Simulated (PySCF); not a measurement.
Gas-phase reaction: Ga₂O + 3 F₂O + 2 N → 2 GaF₃ + 2 NO₂

Computed with PySCF and rigid-rotor harmonic-oscillator thermochemistry at 1 bar. † marks an energy on the PBE0/def2-TZVP geometry and frequencies. MP2 freezes the core. Open shells (unrestricted): N (multiplicity 4), NO₂ (multiplicity 2); the rest are closed-shell singlets. Ga: all electrons, no relativistic terms. MP2 isn't extrapolated to the basis-set limit.

| level | ΔH°(298 K), kJ |
|---|---|
| M06-2X/def2-TZVP† | -2674 |
| MP2/def2-SVP† | ? |
| PBE/def2-TZVP† | ? |
| LDA/def2-TZVP† | -2805 |
| ωB97X-V/def2-TZVP† | -2647 |

### Question
Complete the blanks.

### Answer

- MP2/def2-SVP†, ΔH°(298 K), kJ: -2820
- PBE/def2-TZVP†, ΔH°(298 K), kJ: -2634
